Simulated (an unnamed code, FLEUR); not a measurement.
An unnamed-code input for a self-consistent single point of YAl3 (Pm-3m, 4 atoms in the cell) (DFT, LDA (PW92), plane waves, PAW files made with PBE):

Input for the unnamed code:
```yaml
crystal:
  lattice:
    - [4.20441400, 0.00000000, 0.00000000]
    - [0.00000000, 4.20441400, 0.00000000]
    - [0.00000000, 0.00000000, 4.20441400]
  atoms:
    - { symbol: Y, position_ang: [0.00000000, 0.00000000, 0.00000000] }
    - { symbol: Al, position_ang: [0.00000000, 2.10220700, 2.10220700] }
    - { symbol: Al, position_ang: [2.10220700, 0.00000000, 2.10220700] }
    - { symbol: Al, position_ang: [2.10220700, 2.10220700, 0.00000000] }
kpoints:
  mp_grid: { grid: [6, 6, 6] }
hamiltonian:
  xc: lda
  pseudopotentials: { paw: { folder: ./paw }, kind: paw }
scf:
  occupations: { method: fermi_dirac, width: 0.1 }
output:
  forces: true
  eigenvalues: true
  stress: true
```

Question: Write the same calculation as an input for FLEUR.

Answer: This is the input that was run; spellings and numerical settings could be chosen otherwise.

Input of the input generator:

```
scf YAl3
&input film=f /
7.9451909745 0.0000000000 0.0000000000
0.0000000000 7.9451909745 0.0000000000
0.0000000000 0.0000000000 7.9451909745
1.0
1.0 1.0 1.0

4
39 0.0000000000 0.0000000000 0.0000000000
13 0.0000000000 0.5000000000 0.5000000000
13 0.5000000000 0.0000000000 0.5000000000
13 0.5000000000 0.5000000000 0.0000000000

&comp jspins=1 /
&exco xctyp='vwn' /
&kpt div1=6 div2=6 div3=6 gamma=t /
&end /
```

```xml
<?xml version="1.0" encoding="UTF-8" standalone="no"?>
<fleurInput fleurInputVersion="0.39">
   <comment>
      scf YAl3                                                                                            
   </comment>
   <calculationSetup>
      <cutoffs Kmax="3.9" Gmax="13.7" GmaxXC="13.7" numbands="0"/>
      <scfLoop itmax="60" minDistance="0.00001" maxIterBroyd="15" imix="Anderson" alpha="0.05" precondParam="0.0" spinf="2.0"/>
      <coreElectrons ctail="T" frcor="F" kcrel="0" coretail_lmax="0"/>
      <xcFunctional name="vwn" relativisticCorrections="F"/>
      <magnetism jspins="1"/>
      <soc l_soc="F" theta="0.0" phi="0.0" spav="F"/>
      <expertModes spex="0" secvar="F"/>
      <geometryOptimization l_f="T" forcealpha="1.0" forcemix="BFGS" epsdisp="0.00001" epsforce="0.00001"/>
      <ldaU l_linMix="F" mixParam="0.05" spinf="1.0"/>
   </calculationSetup>
   <cell>
      <bzIntegration valenceElectrons="20.0" mode="hist" fermiSmearingEnergy="0.00367493">
         <kPointListSelection listName="default-1"/>
         <!-- k-points included here -->
         <xi:include xmlns:xi="http://www.w3.org/2001/XInclude" href="kpts.xml"> </xi:include>
      </bzIntegration>
      <!-- symmetry operations included here -->
      <xi:include xmlns:xi="http://www.w3.org/2001/XInclude" href="sym.xml"> </xi:include>
      <bulkLattice scale="1.0">
         <bravaisMatrix>
            <row-1>    7.9451909745000000     0.0000000000000000     0.0000000000000000</row-1>
            <row-2>    0.0000000000000000     7.9451909745000000     0.0000000000000000</row-2>
            <row-3>    0.0000000000000000     0.0000000000000000     7.9451909745000000</row-3>
         </bravaisMatrix>
      </bulkLattice>
   </cell>
   <atomSpecies>
      <species name="Yttrium (Y)" element="Y" atomicNumber="39">
         <mtSphere radius="2.68" gridPoints="925" logIncrement="0.014"/>
         <atomicCutoffs lmax="10" lnonsphr="8"/>
         <electronConfig flipSpins="F">
            <coreConfig>(1s1/2) (2s1/2) (2p1/2) (2p3/2) (3s1/2) (3p1/2) (3p3/2) (3d3/2) (3d5/2)</coreConfig>
            <valenceConfig>(4s1/2) (4p1/2) (4p3/2) (5s1/2) (4d3/2) (4d5/2)</valenceConfig>
            <stateOccupation state="(4d3/2)" spinUp="0.2" spinDown="0.2"/>
            <stateOccupation state="(4d5/2)" spinUp="0.3" spinDown="0.3"/>
         </electronConfig>
         <energyParameters s="5" p="5" d="4" f="4"/>
         <lo type="SCLO" l="0" n="4" eDeriv="0"/>
         <lo type="SCLO" l="1" n="4" eDeriv="0"/>
      </species>
      <species name="Aluminum (Al)" element="Al" atomicNumber="13">
         <mtSphere radius="2.07" gridPoints="715" logIncrement="0.016"/>
         <atomicCutoffs lmax="8" lnonsphr="6"/>
         <electronConfig flipSpins="F">
            <coreConfig>(1s1/2) (2s1/2) (2p1/2) (2p3/2)</coreConfig>
            <valenceConfig>(3s1/2) (3p1/2) (3p3/2)</valenceConfig>
            <stateOccupation state="(3p1/2)" spinUp="0.1666666666667" spinDown="0.1666666666667"/>
            <stateOccupation state="(3p3/2)" spinUp="0.3333333333333" spinDown="0.3333333333333"/>
         </electronConfig>
         <energyParameters s="3" p="3" d="3" f="4"/>
      </species>
   </atomSpecies>
   <atomGroups>
      <atomGroup species="Yttrium (Y)">
         <relPos label="                   1">.0000000000 .0000000000 .0000000000</relPos>
         <force calculate="T" relaxXYZ="TTT"/>
      </atomGroup>
      <atomGroup species="Aluminum (Al)">
         <relPos label="                   2">.0000000000 1.000/2.000 1.000/2.000</relPos>
         <relPos label="                   3">1.000/2.000 .0000000000 1.000/2.000</relPos>
         <relPos label="                   4">1.000/2.000 1.000/2.000 .0000000000</relPos>
         <force calculate="T" relaxXYZ="TTT"/>
      </atomGroup>
   </atomGroups>
   <output dos="F" band="F" slice="F">
      <checks vchk="F" cdinf="F"/>
      <bandDOS minEnergy="-.5*Htr" maxEnergy="0.5*Htr" sigma="0.015" storeEVData="T"/>
      <vacuumDOS vacdos="F" integ="F" star="F" nstars="0" locx1="0.0" locy1="0.0" locx2="0.0" locy2="0.0" nstm="0" tworkf="0.0"/>
      <unfoldingBand unfoldBand="F" supercellX="1" supercellY="1" supercellZ="1"/>
      <plotting iplot="0" polar="F">
         <plot TwoD="T" vec1="  1.0  0.0  0.0" vec2="  0.0  1.0  0.0" vec3="  0.0  0.0  1.0" zero="  0.0  0.0  0.0" file="plot"/>
      </plotting>
      <chargeDensitySlicing numkpt="0" minEigenval="0.0" maxEigenval="0.0" nnne="0" pallst="F"/>
      <specialOutput eonly="F"/>
      <magneticCircularDichroism mcd="F" energyLo="-10.0" energyUp="0.0"/>
   </output>
  <!-- We include the file relax.xml here to enable relaxations (see documentation) -->
  <xi:include xmlns:xi="http://www.w3.org/2001/XInclude" href="relax.xml"> <xi:fallback/> </xi:include>
</fleurInput>
```

Basis settings and potentials, where a program has them, do not carry over. This input uses DFT, LDA (Vosko-Wilk-Nusair), all-electron FLAPW (FLEUR), scalar-relativistic valence. LDA parametrisations can differ slightly between programs.

The starting cell comes from a database of computed structures (which also holds hypothetical and non-ambient phases and stackings), without a prior relaxation at this level. Its lattice was rescaled by a random factor within 2.5 % of one.
